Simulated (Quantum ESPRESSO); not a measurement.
Input and output of a self-consistent single point for RuO₂ (P4_2/mnm, 6 atoms in the cell) (Quantum ESPRESSO).

Computed with PBE, GBRV 1.5 ultrasoft (PBE) pseudopotentials (plane waves; Quantum ESPRESSO).

```
CELL_PARAMETERS angstrom
      4.55736     0.00000     0.00000
      0.00000     4.55736     0.00000
      0.00000     0.00000     3.16330
ATOMIC_POSITIONS crystal
  Ru 0.50000 0.50000 0.50000
  Ru 0.00000 0.00000 0.00000
  O  0.80544 0.19456 0.50000
  O  0.19456 0.80544 0.50000
  O  0.30544 0.30544 0.00000
  O  0.69456 0.69456 0.00000
```

Reference input (self-consistent single point, DFT, PBE, plane waves, GBRV 1.5 ultrasoft (PBE) pseudopotentials): ecutwfc = 40 Ry; ecutrho = 320 Ry; occupations = smearing; smearing = methfessel-paxton; degauss = 0.0073499 Ry; potentials = {Ru: ru_pbe_v1.2.uspp.F.UPF, O: o_pbe_v1.2.uspp.F.UPF}; K_POINTS = automatic 8 8 10 0 0 0; conv_thr = 1e-10 Ry. This run's input differs from it in these lines:

```diff
@@ -14,3 +14,3 @@
   ecutwfc = 40
-  ecutrho = 320
+  ecutrho = 120
   occupations = 'smearing'
```

Log, with long lists cut:

```
     Self-consistent Calculation

     iteration #  1     ecut=    40.00 Ry     beta= 0.70

     negative rho (up, down):  1.430E-01 0.000E+00

     total energy              =    -515.64188876 Ry
     estimated scf accuracy    <       3.38416868 Ry

     iteration #  2     ecut=    40.00 Ry     beta= 0.70

     negative rho (up, down):  1.428E-01 0.000E+00

     total energy              =    -514.34860421 Ry
     estimated scf accuracy    <      20.49158638 Ry

     iteration #  3     ecut=    40.00 Ry     beta= 0.70

     negative rho (up, down):  1.432E-01 0.000E+00

     total energy              =    -517.55388882 Ry
     estimated scf accuracy    <       0.20249321 Ry

   [... 6 blocks of this kind left out ...]

     iteration # 10     ecut=    40.00 Ry     beta= 0.70

     negative rho (up, down):  1.446E-01 0.000E+00

     total energy              =    -517.58235923 Ry
     estimated scf accuracy    <          1.2E-09 Ry

     iteration # 11     ecut=    40.00 Ry     beta= 0.70

     negative rho (up, down):  1.446E-01 0.000E+00
     End of self-consistent calculation

     the Fermi energy is    12.1367 ev

!    total energy              =    -517.58235923 Ry
     estimated scf accuracy    <          9.5E-11 Ry
     smearing contrib. (-TS)   =      -0.00002287 Ry
     internal energy E=F+TS    =    -517.58233636 Ry

     convergence has been achieved in  11 iterations

     negative rho (up, down):  1.446E-01 0.000E+00

     Forces acting on atoms (cartesian axes, Ry/au):

     atom    1 type  1   force =     0.00000000    0.00000000   -0.00000000
     atom    2 type  1   force =     0.00000000    0.00000000    0.00000000
     atom    3 type  2   force =     0.00272228   -0.00272228    0.00000000
     atom    4 type  2   force =    -0.00272228    0.00272228    0.00000000
     atom    5 type  2   force =     0.00272228    0.00272228    0.00000000
   [... lines left out ...]
     Total force =     0.007700     Total SCF correction =     0.000001
   [... lines left out ...]

     negative rho (up, down):  1.446E-01 0.000E+00
          total   stress  (Ry/bohr**3)                   (kbar)     P=      -69.75
  -0.00038863   0.00000000   0.00000000          -57.17        0.00        0.00
   0.00000000  -0.00038863   0.00000000            0.00      -57.17        0.00
   0.00000000   0.00000000  -0.00064513            0.00        0.00      -94.90

   JOB DONE.
```

The run converged in 11 iterations. Against the reference run the free energy drops by 1.5 meV/atom, the pressure goes from -7.11 to -6.97 GPa and the largest force hardly changes (0.101 to 0.099 eV/Å).

The starting cell comes from a database of computed structures (which also holds hypothetical and non-ambient phases and stackings), without a prior relaxation at this level. Its lattice was rescaled by a random factor within 2.5 % of one. Spin polarisation is off.

Cost on one core of a shared machine: roughly 90 s.
